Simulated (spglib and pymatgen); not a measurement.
Eu(CuO$_{2}$)$_{2}$ in I4₁/a

Space group I4₁/a, origin choice 1 (No. 88); a = 5.763 Å, b = 5.763 Å, c = 9.621 Å, α = 90.00°, β = 90.00°, γ = 90.00°

```tsv
atom	site	symmetry	x	y	z
Eu	4a	-4..	0.0000	0.0000	0.0000
Cu	8d	-1	0.2500	0.0000	0.3750
O	16f	1	0.2212	0.1444	0.2012
```

Task: Expand the sites to the full conventional cell.

Result: 28 atoms, in fractional coordinates:

```
atom       x       y       z
----  ------  ------  ------
Eu    0.0000  0.0000  0.0000
Eu    0.0000  0.5000  0.2500
Eu    0.5000  0.0000  0.7500
Eu    0.5000  0.5000  0.5000
Cu    0.0000  0.2500  0.6250
Cu    0.0000  0.7500  0.6250
Cu    0.2500  0.0000  0.3750
Cu    0.2500  0.5000  0.8750
Cu    0.5000  0.2500  0.1250
Cu    0.5000  0.7500  0.1250
Cu    0.7500  0.0000  0.3750
Cu    0.7500  0.5000  0.8750
O     0.1444  0.2788  0.4512
O     0.1444  0.7788  0.7988
O     0.2212  0.1444  0.2012
O     0.2212  0.6444  0.0488
O     0.2788  0.3556  0.7012
O     0.2788  0.8556  0.5488
O     0.3556  0.2212  0.9512
O     0.3556  0.7212  0.2988
O     0.6444  0.2788  0.2988
O     0.6444  0.7788  0.9512
O     0.7212  0.1444  0.5488
O     0.7212  0.6444  0.7012
O     0.7788  0.3556  0.0488
O     0.7788  0.8556  0.2012
O     0.8556  0.2212  0.7988
O     0.8556  0.7212  0.4512
```

Structure: Materials Project mp-9418, relaxed with DFT. Worked out with spglib and pymatgen to 0.01 Å.
